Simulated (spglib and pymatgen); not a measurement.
Space group Pbca (No. 61); a = 7.445 Å, b = 14.019 Å, c = 8.300 Å, α = β = γ = 90.00°

```csv
atom,site,symmetry,x,y,z
Na,8c,1,0.4337,0.1088,0.1180
Hg,8c,1,0.2328,0.3086,0.2725
Hg,4a,-1,0.0000,0.0000,0.0000
S,8c,1,0.2637,0.4850,0.3441
S,8c,1,0.0108,0.2311,0.1015
```

Q: Generate every atomic position in the conventional cell.

A: 36 atoms, in fractional coordinates:

```tsv
atom	x	y	z
Na	0.0663	0.6088	0.1180
Na	0.0663	0.8912	0.6180
Na	0.4337	0.1088	0.1180
Na	0.4337	0.3912	0.6180
Na	0.5663	0.6088	0.3820
Na	0.5663	0.8912	0.8820
Na	0.9337	0.1088	0.3820
Na	0.9337	0.3912	0.8820
Hg	0.2328	0.1914	0.7725
Hg	0.2328	0.3086	0.2725
Hg	0.2672	0.6914	0.7725
Hg	0.2672	0.8086	0.2725
Hg	0.7328	0.1914	0.7275
Hg	0.7328	0.3086	0.2275
Hg	0.7672	0.6914	0.7275
Hg	0.7672	0.8086	0.2275
Hg	0.0000	0.0000	0.0000
Hg	0.0000	0.5000	0.5000
Hg	0.5000	0.0000	0.5000
Hg	0.5000	0.5000	0.0000
S	0.2363	0.5150	0.8441
S	0.2363	0.9850	0.3441
S	0.2637	0.0150	0.8441
S	0.2637	0.4850	0.3441
S	0.7363	0.5150	0.6559
S	0.7363	0.9850	0.1559
S	0.7637	0.0150	0.6559
S	0.7637	0.4850	0.1559
S	0.0108	0.2311	0.1015
S	0.0108	0.2689	0.6015
S	0.4892	0.7311	0.1015
S	0.4892	0.7689	0.6015
S	0.5108	0.2311	0.3985
S	0.5108	0.2689	0.8985
S	0.9892	0.7311	0.3985
S	0.9892	0.7689	0.8985
```

The structure is the DFT-relaxed one (GGA, GGA+U or r2SCAN) of Materials Project entry mp-505121. Worked out with spglib and pymatgen to 0.01 Å.
